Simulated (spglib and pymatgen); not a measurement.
A powder of Ca$_{2}$Ta$_{2}$O$_{7}$ is cubic.

Simulated powder pattern, Cu Kα, λ = 1.54184 Å (kinematic, ideal powder, no thermal factors, no anomalous dispersion; the 18 strongest lines at most, above 1 %, up to 2θ = 90°):

| 2θ (°) | I/Imax (%) |
|---|---|
| 14.68 | 57 |
| 28.33 | 40 |
| 29.62 | 100 |
| 34.33 | 33 |
| 37.52 | 7.4 |
| 45.09 | 14 |
| 49.34 | 46 |
| 51.76 | 13 |
| 57.87 | 6.6 |
| 58.60 | 44 |
| 61.48 | 11 |
| 63.59 | 8.9 |
| 69.04 | 11 |
| 72.35 | 6.9 |
| 79.43 | 4.3 |
| 80.06 | 18 |
| 82.59 | 16 |
| 84.47 | 4.7 |

Q: What lattice and cell parameters give these lines?

A: With 1/d² = (h² + k² + l²)/a², the values of sin²θ stand in the ratios 3 : 11 : 12 : 16 : 19 : 27 : 32 : 35 : 43 : 44 : 48 : 51 : 59 : 64 : 75 : 76 : 80 : 83. Centring F, a = b = c = 10.4488 Å, α = β = γ = 90.00°. Lines: 14.68° (111), 28.33° (311), 29.62° (222), 34.33° (400), 37.52° (331), 45.09° (333)+(511), 49.34° (440), 51.76° (531), 57.87° (533), 58.60° (622), 61.48° (444), 63.59° (551)+(711), 69.04° (731)+(553), 72.35° (800), 79.43° (751)+(555), 80.06° (662), 82.59° (840), 84.47° (753)+(911). The structure behind the pattern has space group Fd-3m, origin choice 1 (No. 227); the lines alone need not fix it.

The structure is the DFT-relaxed one (GGA, GGA+U or r2SCAN) of Materials Project entry mp-14026. Worked out with spglib and pymatgen to 0.01 Å.
